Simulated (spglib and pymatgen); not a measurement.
**ScOF structure problem**

```xyz
12
Lattice="5.1843 0.0000 0.0000 0.0000 5.1559 0.0000 -0.8990 0.0000 5.1720" Properties=species:S:1:pos:R:3 pbc="T T T"
Sc     3.3298     2.4361     1.4882
Sc     0.9555     2.7198     3.6838
Sc     1.4050     5.0141     1.0978
Sc     2.8803     0.1418     4.0743
O      2.8098     3.8478     0.0629
O      1.4755     1.3081     5.1091
O      1.9250     1.2699     2.5231
O      2.3604     3.8861     2.6489
F      4.2980     1.6773     3.4023
F     -0.0127     3.4787     1.7697
F     -0.4622     4.2553     4.3557
F      4.7475     0.9007     0.8163
```

**Question.** Reduce this cell to its standard setting and name the space group.

**Answer.** Monoclinic, point group 2/m, Pearson symbol mP12; the primitive cell holds 12 atoms. Sites, in one of the equivalent choices of origin:

Space group P2₁/c (No. 14); a = 5.184 Å, b = 5.156 Å, c = 5.250 Å, α = γ = 90.00°, β = 99.86°

```json
[
 {"atom": "Sc", "site": "4e", "symmetry": "1", "x": "0.6922", "y": "0.4725", "z": "0.2877"},
 {"atom": "O", "site": "4e", "symmetry": "1", "x": "0.4559", "y": "0.2463", "z": "0.4878"},
 {"atom": "F", "site": "4e", "symmetry": "1", "x": "0.0569", "y": "0.6747", "z": "0.3422"}
]
```

Structure: Materials Project mp-4661, relaxed with DFT. (spglib and pymatgen; tolerance 0.01 Å.)
